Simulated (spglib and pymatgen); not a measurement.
## YbMgGe in Pnma

Space group Pnma (No. 62); a = 7.4778 Å, b = 4.4335 Å, c = 8.3307 Å, α = β = γ = 90.00°

| atom | site | symmetry | x | y | z |
|---|---|---|---|---|---|
| Yb | 4c | .m. | 0.0205 | 0.2500 | 0.6801 |
| Mg | 4c | .m. | 0.1438 | 0.2500 | 0.0629 |
| Ge | 4c | .m. | 0.2669 | 0.2500 | 0.3841 |

Q: Do the factor-group analysis of the Γ-point phonons.

A: Point group mmm, 12 atoms in the primitive cell, 36 modes. Γ = 6Ag + 3B1g + 6B2g + 3B3g + 3Au + 6B1u + 3B2u + 6B3u. Acoustic: B1u + B2u + B3u. IR active: 5B1u + 2B2u + 5B3u. Raman active: 6Ag + 3B1g + 6B2g + 3B3g. Silent: 3Au. (Labels as in phonopy's character tables, standard setting.)

The structure is the DFT-relaxed one (GGA, GGA+U or r2SCAN) of Materials Project entry mp-542172. By spglib and pymatgen, symprec 0.01 Å.
